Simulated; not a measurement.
# 2H-HfCl2 bilayer (AA) in a perpendicular field

Aim: how the 2H-HfCl2 bilayer (AA) screens a field along its normal, and what the field does to its bands. A positive field points along +c.

Program: an electronic-structure code. Level of theory: plane-wave DFT, PBE-D3(BJ), built-in PAW, in the first sound run; inputs show where later runs differ. Results are calculated unless marked as measured.

Most raw output is cut from this account.

## Step 1: The starting structure

The cell holds 6 atoms: 4 Cl and 2 Hf. Its edges and angles: a = 3.561 Å, b = 3.561 Å, c = 51.217 Å, α = 90.0°, β = 90.0°, γ = 120.0°. Regions: layer 1: 2H-HfCl2, 3 atoms (2 Cl and 1 Hf); layer 2: 2H-HfCl2, 3 atoms (2 Cl and 1 Hf). Vacuum lies along c.

## Step 2: Relaxation

The starting cell is a guess, so the in-plane lattice and the atoms are relaxed first, with the slab cut off from its images along the normal.

input.yaml

```yaml
crystal:
  lattice:
    - [3.5607, 0.0, 0.0]
    - [-1.78035, 3.0836566553, 0.0]
    - [0.0, 0.0, 51.2169069182]
  atoms:
    - { symbol: Cl, position: [0.3333333333, 0.6666666667, 0.4012346945] }
    - { symbol: Hf, position: [0.0, 0.0, 0.4354856252] }
    - { symbol: Cl, position: [0.3333333333, 0.6666666667, 0.4697365559] }
    - { symbol: Cl, position: [0.3333333333, 0.6666666667, 0.5302634441] }
    - { symbol: Hf, position: [0.0, 0.0, 0.5645143748] }
    - { symbol: Cl, position: [0.3333333333, 0.6666666667, 0.5987653055] }
  periodic: [true, true, false]
kpoints:
  mp_grid: { grid: [12, 12, 1] }
hamiltonian:
  xc: pbe
  dispersion: d3bj
scf:
  occupations: { method: fermi_dirac, width: 0.05 }
  convergence: { dr2_threshold: 1.0e-09 }
relax:
  f_tol: 0.004
  max_steps: 90
  cell: {}
output:
  write_potential: true
  write_density: true
  volumetric_format: npy
```

Started as:

```bash
dft run input.yaml --threads 4 --pin off --max-ram 6144MiB --backend cpu --events-out ev --progress --plain --runs-dir out
```

It took 89 s on 4 threads of Arm Neoverse V2, shared host; peak memory 1.1 GiB; 5.8 min of CPU time.

Step by step:

| step | energy less that of the first step (eV) | largest force component (eV/Å) | volume (Å³) |
| --- | --- | --- | --- |
| 1 | 0.0000 | 1.1101 | 562.36 |
| 2 | -0.7256 | 0.7755 | 508.97 |
| 3 | -0.8800 | 0.0822 | 484.51 |
| 4 | -0.8811 | 0.0531 | 489.96 |
| 5 | -0.8841 | 0.0095 | 487.80 |
| 6 | -0.8842 | 0.0028 | 487.66 |
| 7* | -0.8827 | 0.0028 | 487.66 |

Relaxation steps marked * repeat the geometry before them on a plane-wave basis chosen anew for their cell, so energy and pressure can jump there.

Forces are held to the 12 operations that the run works with; a distortion that breaks them can't arise in this run.

| cell as run | before | after | change |
| --- | --- | --- | --- |
| a (Å) | 3.561 | 3.316 | -6.9 % |
| b (Å) | 3.561 | 3.316 | -6.9 % |

The atoms that moved most (Å, along periodic axes as changes of fractional coordinates times the final cell, across vacuum about the mean position):

| atom | dx | dy | dz | length |
| --- | --- | --- | --- | --- |
| Cl4 | 0.000 | 0.000 | 0.194 | 0.194 |
| Cl3 | 0.000 | 0.000 | -0.194 | 0.194 |
| Hf5 | 0.000 | 0.000 | 0.173 | 0.173 |
| Hf2 | 0.000 | 0.000 | -0.173 | 0.173 |
| Cl1 | 0.000 | 0.000 | -0.155 | 0.155 |
| Cl6 | 0.000 | 0.000 | 0.155 | 0.155 |

Final coordinates:

```cif
data_structure
_symmetry_space_group_name_H-M 'P 1'
_symmetry_Int_Tables_number 1
_cell_length_a 3.3158
_cell_length_b 3.3158
_cell_length_c 51.2169
_cell_angle_alpha 90.000
_cell_angle_beta 90.000
_cell_angle_gamma 120.000
_cell_volume 487.66
loop_
_atom_site_label
_atom_site_type_symbol
_atom_site_fract_x
_atom_site_fract_y
_atom_site_fract_z
_atom_site_occupancy
Cl1 Cl 0.33333 0.66667 0.39820 1
Hf2 Hf 0.00000 0.00000 0.43210 1
Cl3 Cl 0.33333 0.66667 0.46594 1
Cl4 Cl 0.33333 0.66667 0.53406 1
Hf5 Hf 0.00000 0.00000 0.56790 1
Cl6 Cl 0.33333 0.66667 0.60180 1
```

The lattice constant a goes from 3.561 to 3.316 Å.

## Step 3: Single point, field 0, start network

A sawtooth potential applies the field, turning back in the middle of the vacuum. With the dipole correction the typed value is the field outside the slab. The induced dipole is small, so the SCF threshold is tight.

The cell differs from the one that the last finished run ended in (c 51.217 → 28.428 Å).

input.yaml

```yaml
crystal:
  lattice:
    - [3.3158004724, 0.0, 0.0]
    - [-1.6579002362, 2.871567443, 0.0]
    - [0.0, 0.0, 28.4277885502]
  atoms:
    - { symbol: Cl, position: [0.3333333333, 0.6666666667, 0.316591633] }
    - { symbol: Hf, position: [0.0, 0.0, 0.3776760485] }
    - { symbol: Cl, position: [0.3333333333, 0.6666666667, 0.4386368382] }
    - { symbol: Cl, position: [0.3333333333, 0.6666666667, 0.5613631618] }
    - { symbol: Hf, position: [0.0, 0.0, 0.6223239515] }
    - { symbol: Cl, position: [0.3333333333, 0.6666666667, 0.683408367] }
kpoints:
  mp_grid: { grid: [18, 18, 1] }
  band_path:
    path: [[0, 0, 0], [0.5, 0, 0], [0.33333333, 0.33333333, 0], [0, 0, 0]]
    npoints: 16
hamiltonian:
  xc: pbe
  dispersion: d3bj
scf:
  occupations: { method: fermi_dirac, width: 0.05 }
  convergence: { dr2_threshold: 1.0e-10 }
efield:
  axis: 3
  dipole_correction: true
  ramp_position: 0.97
  ramp_width: 0.06
  amplitude: 0
output:
  dos: { projected: true, e_range: [-6, 5] }
  bader: true
  write_potential: true
  write_density: true
  volumetric_format: npy
  elf: true
```

Wall time 24 s (4 threads); peak memory 0.9 GiB; 95 s of CPU time.

Numbers from this step:

```
dipole along the normal            : 2.20e-7 e·Å
gap along the path                 : 0.8425 eV
smallest direct gap along the path : 1.670 eV
ionisation energy, upper face      : 3.693 eV
electron affinity, upper face      : 2.850 eV
gap, the smaller of path and mesh  : 0.8425 eV
```

Running mean over a fixed 2.5 Å (it still follows the layers) of the planar mean; the ramp of the sawtooth is left out. The electron's electrostatic potential energy less the Fermi level by z:

| z (Å) | electron's electrostatic potential energy less the Fermi level (eV) |
| --- | --- |
| 4 | 3.30 |
| 5 | 3.30 |
| 6 | 3.29 |
| 7 | 2.84 |
| 8 | -1.32 |
| 9 | -5.57 |
| 10 | -10.00 |
| 11 | -9.63 |
| 12 | -8.29 |
| 13 | -3.37 |
| 14 | 0.804 |
| 15 | -1.64 |
| 16 | -5.83 |
| 17 | -10.1 |
| 18 | -9.69 |
| 19 | -8.02 |
| 20 | -3.16 |
| 21 | 1.57 |
| 22 | 3.24 |
| 23 | 3.30 |
| 24 | 3.30 |
| 25 | 3.30 |

The density of states has structure finer than the step of the table below, so its rows give means over 0.2 eV, whole bins alone (the curve runs from -6 to 1.69 eV). Peaks (eV: height): -5.78: 12.8, -5.06: 10.5, -1.34: 14.7, 0.75: 5.48.

Table of density of states by energy, zero at the Fermi level of the run, which the smearing sets inside the gap; means over each step:

| energy (eV) | density of states (states/eV a cell) |
| --- | --- |
| -5.8 | 10.9 |
| -5.6 | 7.91 |
| -5.4 | 7.14 |
| -5.2 | 9.48 |
| -5.0 | 4.94 |
| -4.8 | 0.777 |
| -4.6 | 0 |
| -4.4 | 0 |
| -4.2 | 0 |
| -4.0 | 0 |
| -3.8 | 0 |
| -3.6 | 0 |
| -3.4 | 0 |
| -3.2 | 0 |
| -3.0 | 0 |
| -2.8 | 0 |
| -2.6 | 0 |
| -2.4 | 0 |
| -2.2 | 0 |
| -2.0 | 0 |
| -1.8 | 0.786 |
| -1.6 | 4.02 |
| -1.4 | 7.46 |
| -1.2 | 4.06 |
| -1.0 | 1.42 |
| -0.8 | 1.05 |
| -0.6 | 0.800 |
| -0.4 | 0.194 |
| -0.2 | 0 |
| 0.0 | 0 |
| 0.2 | 0 |
| 0.4 | 0.270 |
| 0.6 | 2.11 |
| 0.8 | 3.34 |
| 1.0 | 2.30 |
| 1.2 | 2.36 |
| 1.4 | 2.27 |

Projected DOS per atom over height of the atomic layer and energy from the Fermi level. Layers: Cl Hf Cl Cl Hf Cl from below.

Ten even steps from '_' (0.00 states/eV) to '@' (2.39 states/eV), each cell a mean:
```
__--____--__
__--____--__
__==____==__
__..____..__
____________
____________
__..____..__
__::____::__
__@@____@@__
__**____**__
____________
____________
____________
____________
____________
____________
____________
____________
____________
##..####..##
**..####..**
@@::@@@@::@@
```
Columns: height of the atomic layer (Å) from 9 to 19.4 (not evenly spaced); rows upwards: energy from the Fermi level (eV) from -5.96 to 1.69.

The electronic bands at the labelled points (eV, zero at the Fermi level of the run, which the smearing sets inside the gap):

| point | band 37 | band 38 | band 39 | band 40 | band 41 | band 42 | band 43 | band 44 |
| --- | --- | --- | --- | --- | --- | --- | --- | --- |
| Γ | -4.78 | -4.78 | -1.45 | -1.14 | 0.95 | 0.95 | 0.97 | 0.97 |
| halfway | -5.11 | -5.08 | -1.48 | -1.40 | 0.77 | 1.05 | 1.85 | 1.98 |
| M | -5.22 | -5.18 | -1.78 | -1.70 | 1.95 | 2.17 | 2.35 | 2.61 |
| halfway | -5.96 | -5.79 | -1.18 | -1.12 | 2.11 | 2.32 | 2.40 | 2.53 |
| K | -6.17 | -5.87 | -0.42 | -0.39 | 1.86 | 2.10 | 2.26 | 2.27 |
| halfway | -5.37 | -5.35 | -1.33 | -1.29 | 0.57 | 0.85 | 2.17 | 2.38 |
| Γ | -4.78 | -4.78 | -1.45 | -1.14 | 0.95 | 0.95 | 0.97 | 0.97 |

ELF in the ca plane at fractional y = 0.667, with atoms of Cl within 0.2 Å of it. It is the smooth field of the valence electrons, not physical close to the nuclei.

Values, 5 rows by 16 columns, each cell a mean:
```
0.00 0.00 0.00 0.00 0.00 0.01 0.09 0.17 0.17 0.23 0.15 0.11 0.01 0.08 0.17 0.17
0.00 0.00 0.00 0.00 0.00 0.07 0.43 0.58 0.20 0.19 0.52 0.49 0.05 0.40 0.58 0.20
0.00 0.00 0.00 0.00 0.01 0.29 0.83 0.75 0.45 0.31 0.75 0.84 0.20 0.79 0.75 0.45
0.00 0.00 0.00 0.00 0.01 0.33 0.85 0.62 0.50 0.36 0.65 0.83 0.23 0.82 0.62 0.50
0.00 0.00 0.00 0.00 0.00 0.15 0.67 0.79 0.29 0.21 0.74 0.72 0.11 0.63 0.78 0.29
```
Columns run along c (16.0 Å, from fractional 0.07 to 0.63 of the cell), rows up along a (3.3 Å). Atoms in or near the plane, at fractional coordinates: Cl at (0.32, 0.33), Cl at (0.44, 0.33), Cl at (0.56, 0.33).

Electrostatic potential energy in the ca plane at fractional y = 0.667, with atoms of Cl within 0.2 Å of it. With pseudopotentials it is smooth inside the atoms' cores, unlike the true potential.

Values in eV, 5 rows by 16 columns, each cell a mean:
```
  7   7   7   7   7   7   6   4  -6  -8   3   6   7   6   4  -6
  7   7   7   7   7   7   5   0  -3  -4   0   4   7   5   0  -3
  7   7   7   7   7   7  -7 -35  -1   1 -30 -16   6  -8 -35  -1
  7   7   7   7   7   7 -13 -44  -3   1 -38 -23   6 -13 -44  -3
  7   7   7   7   7   7   2 -10  -1  -2  -8  -1   7   2 -10  -1
```
Columns run along c (16.0 Å, from fractional 0.07 to 0.63 of the cell; values clipped at the 3rd and 97th percentile), rows up along a (3.3 Å). Atoms in or near the plane, at fractional coordinates: Cl at (0.32, 0.33), Cl at (0.44, 0.33), Cl at (0.56, 0.33).

Valence density in the ca plane at fractional y = 0.667, with atoms of Cl within 0.2 Å of it. It is the smooth field of the valence electrons, not physical close to the nuclei.

Ten even steps from '0' (0.0 e/Å³) to '9' (1.6 e/Å³), each cell a mean:
```
00000000000000000000001244210000000000000114
00000000000000000000001255210000000000000014
00000000000000000001111123111110000000111112
00000000000000000125642111124653100002465311
00000000000000000269994111148997200015999521
00000000000000000396396211259469300027828721
00000000000000000388695211159788300026969721
00000000000000000148973111136884100013797421
00000000000000000012321122112321000001232212
```
Columns run along c (16.0 Å, from fractional 0.07 to 0.63 of the cell), rows up along a (3.3 Å). Atoms in or near the plane, at fractional coordinates: Cl at (0.32, 0.33), Cl at (0.44, 0.33), Cl at (0.56, 0.33).

The gap is 0.84 eV, with the valence edge 3.69 eV and the conduction edge 2.85 eV under the upper vacuum level. Spin-orbit coupling, left out in this run, matters for the bands of elements this heavy.

## Step 4: Single point, field 0.05 V/Å

Changes to input.yaml since step 3:

```diff
@@ -28,6 +28,4 @@
   ramp_width: 0.06
-  amplitude: 0
+  amplitude: 0.05
 output:
-  dos: { projected: true, e_range: [-6, 5] }
-  bader: true
   write_potential: true
@@ -35,2 +33 @@
   volumetric_format: npy
-  elf: true
```

Run time: 21 s. Hardware: 4 threads; peak memory 0.86 GiB.

The dipole is 0.0260 e·Å, and the gap 0.794 eV.

## Step 5: Single point, field -0.05 V/Å

Changes to input.yaml since step 4:

```diff
@@ -28,3 +28,3 @@
   ramp_width: 0.06
-  amplitude: 0.05
+  amplitude: -0.05
 output:
```

It took 21 s on 4 threads; peak memory 0.87 GiB.

The dipole is -0.0260 e·Å, and the gap 0.794 eV.

## Step 6: Single point, field 0.1 V/Å

Changes to input.yaml since step 5:

```diff
@@ -26,5 +26,5 @@
   dipole_correction: true
-  ramp_position: 0.97
-  ramp_width: 0.06
-  amplitude: -0.05
+  ramp_position: 0.955
+  ramp_width: 0.0901
+  amplitude: 0.1
 output:
```

Elapsed: 20 s, on 4 threads; peak memory 0.86 GiB.

The dipole is 0.0520 e·Å, and the gap 0.718 eV.

## Step 7: Single point, field 0.2 V/Å

Changes to input.yaml since step 6:

```diff
@@ -28,3 +28,3 @@
   ramp_width: 0.0901
-  amplitude: 0.1
+  amplitude: 0.2
 output:
```

Wall time 19 s (4 threads); peak memory 0.87 GiB.

The dipole is 0.104 e·Å, and the gap 0.546 eV.

## Step 8: Atoms held, field 0.3 V/Å

Changes to input.yaml since step 7:

```diff
@@ -26,6 +26,8 @@
   dipole_correction: true
-  ramp_position: 0.955
-  ramp_width: 0.0901
-  amplitude: 0.2
+  ramp_position: 0.9524
+  ramp_width: 0.0951
+  amplitude: 0.3
 output:
+  dos: { projected: true, e_range: [-6, 5] }
+  bader: true
   write_potential: true
@@ -33 +35,2 @@
   volumetric_format: npy
+  elf: true
```

Elapsed: 27 s, on 4 threads; peak memory 0.89 GiB; 1.7 min of CPU time.

The dipole is 0.158 e·Å, and the gap 0.381 eV.

## Step 9: Response, atoms held

This step: plane-wave DFT, PBE-D3(BJ), built-in PAW; response to a field along the normal, atoms held.

The dipoles give the slope, and the difference of two potentials shows where the field is screened.

This step gave:

| Quantity | Value |
| --- | --- |
| equivalent conductor thickness p/(ε₀AE) | 9.877 Å |
| distance between the outer atoms | 10.43 Å |

The dipole of the cell by applied field:

| applied field (V/Å) | dipole of the cell (e·Å) |
| --- | --- |
| -0.050 | -0.0260 |
| 0.000 | 2.2e-7 |
| 0.050 | 0.0260 |
| 0.100 | 0.0520 |
| 0.200 | 0.104 |
| 0.300 | 0.158 |

Local field over the applied field, running mean. From the potentials at -0.05 and 0.05 V/Å; running mean over 2.5 Å. The local field over applied field by z:

| z (Å) | local field over applied field |
| --- | --- |
| 4.5 | 0.999 |
| 5.0 | 0.997 |
| 5.5 | 0.992 |
| 6.0 | 0.979 |
| 6.5 | 0.943 |
| 7.0 | 0.858 |
| 7.5 | 0.717 |
| 8.0 | 0.547 |
| 8.5 | 0.380 |
| 9.0 | 0.245 |
| 9.5 | 0.154 |
| 10.0 | 0.120 |
| 10.5 | 0.122 |
| 11.0 | 0.121 |
| 11.5 | 0.117 |
| 12.0 | 0.149 |
| 12.5 | 0.238 |
| 13.0 | 0.361 |
| 13.5 | 0.489 |
| 14.0 | 0.569 |
| 14.5 | 0.563 |
| 15.0 | 0.472 |
| 15.5 | 0.342 |
| 16.0 | 0.223 |
| 16.5 | 0.141 |
| 17.0 | 0.116 |
| 17.5 | 0.121 |
| 18.0 | 0.121 |
| 18.5 | 0.122 |
| 19.0 | 0.164 |
| 19.5 | 0.262 |
| 20.0 | 0.402 |
| 20.5 | 0.572 |
| 21.0 | 0.740 |
| 21.5 | 0.874 |
| 22.0 | 0.950 |
| 22.5 | 0.982 |
| 23.0 | 0.993 |
| 23.5 | 0.998 |
| 24.0 | 0.999 |

Electrons, planar mean, per unit field. The induced electron density by z:

| z (Å) | induced electron density (e/Å³ per V/Å) |
| --- | --- |
| 4.5 | 4.7e-6 |
| 5.0 | 1.3e-5 |
| 5.5 | 3.4e-5 |
| 6.0 | 9.5e-5 |
| 6.5 | 2.6e-4 |
| 7.0 | 7.3e-4 |
| 7.5 | 0.00185 |
| 8.0 | 0.00349 |
| 8.5 | 0.00263 |
| 9.0 | 0.00108 |
| 9.5 | -4.0e-4 |
| 10.0 | -4.1e-4 |
| 10.5 | 6.4e-4 |
| 11.0 | -5.1e-4 |
| 11.5 | 4.6e-4 |
| 12.0 | 2.4e-4 |
| 12.5 | -0.00103 |
| 13.0 | -0.00271 |
| 13.5 | -0.00308 |
| 14.0 | -9.3e-4 |
| 14.5 | 0.00125 |
| 15.0 | 0.00327 |
| 15.5 | 0.00239 |
| 16.0 | 8.4e-4 |
| 16.5 | -4.4e-4 |
| 17.0 | -2.2e-4 |
| 17.5 | 4.0e-4 |
| 18.0 | -6.8e-4 |
| 18.5 | 6.7e-4 |
| 19.0 | 1.9e-4 |
| 19.5 | -0.00128 |
| 20.0 | -0.00295 |
| 20.5 | -0.00329 |
| 21.0 | -0.00163 |
| 21.5 | -6.3e-4 |
| 22.0 | -2.3e-4 |
| 22.5 | -8.2e-5 |
| 23.0 | -3.0e-5 |
| 23.5 | -1.1e-5 |
| 24.0 | -4.1e-6 |

The smaller of the gaps on the path and on the k-mesh, counted as 0 under 0.03 eV. Table of gap by applied field:

| applied field (V/Å) | gap (eV) |
| --- | --- |
| -0.050 | 0.794 |
| 0.000 | 0.843 |
| 0.050 | 0.794 |
| 0.100 | 0.719 |
| 0.200 | 0.546 |
| 0.300 | 0.381 |

By hand: between -0.05 and 0.05 V/Å the dipole changes by 0.05196 e·Å, a slope of 0.5196 e·Å²/V. A perfect conductor of thickness t has p = ε₀AEt, so t = 180.95 × 0.5196 / 9.522 = 9.87 Å (e/ε₀ = 180.95 V·Å, A in Å²).

The induced dipole is that of a conductor 9.88 Å thick.

## Step 10: Relaxing in the field, field 0.1 V/Å

This step: plane-wave DFT, PBE-D3(BJ), built-in PAW.

Now the atoms may follow the field. A weak field makes forces of meV/Å to tens of meV/Å, so the force tolerance is set well below the usual one.

input.yaml, the sections that differ from step 8:

```yaml
kpoints:
  mp_grid: { grid: [12, 12, 1] }
efield:
  axis: 3
  dipole_correction: true
  ramp_position: 0.955
  ramp_width: 0.0901
  amplitude: 0.1
relax:
  f_tol: 0.001
  max_steps: 60
output:
  write_potential: true
  write_density: true
  volumetric_format: npy
# crystal, hamiltonian, scf: as in step 8
```

The job ended after 14 s (4 threads; peak memory 0.66 GiB).

Hardly anything moved in the relaxation; the energy changed by under 0.2 meV an atom.

This step gave:

```
dipole along the normal : 0.05268 e·Å
```

The relaxation took 3 steps and lowered the energy by 3.5e-5 eV; the largest force on the free atoms ends at 3.6e-4 eV/Å.

The dipole is 0.0527 e·Å, and the gap on the mesh 0.776 eV.

## Step 11: Field on, atoms free, field -0.1 V/Å

The opposite sign, again from the field-free geometry; the difference of the two cancels what relaxes without a field.

Changes to input.yaml since step 10:

```diff
@@ -25,3 +25,3 @@
   ramp_width: 0.0901
-  amplitude: 0.1
+  amplitude: -0.1
 relax:
```

It took 14 s on 4 threads; peak memory 0.66 GiB.

Hardly anything moved in the relaxation; the energy changed by under 0.2 meV an atom.

Numbers from this step:

| Item | Value |
| --- | --- |
| dipole along the normal | -0.05268 e·Å |

The relaxation took 3 steps and lowered the energy by 3.5e-5 eV; the largest force on the free atoms ends at 3.6e-4 eV/Å.

The dipole is -0.0527 e·Å, and the gap on the mesh 0.776 eV.

[end of part 1 of 2]

[Logs are printed without paths, hosts, clocks, repeated set-up lines and the standing remarks that a program may print on its own settings, such as how far it seeks lower states.]

[Hosts, paths, dates, database ids (printed as entryN), source tags and the programs' standing remarks are cut or masked in the printed files.]

[Maps of the electrostatic potential energy from the program leave out the sawtooth potential of an applied field or a dipole correction, so their vacuum need not be flat; planar profiles and work functions include it.]

[The density of states shown here was stored with 400 of the rows of the run's finer table, so its peaks can read low, often by over a quarter, or be missed, and its means over a window can be off by a tenth or more.]
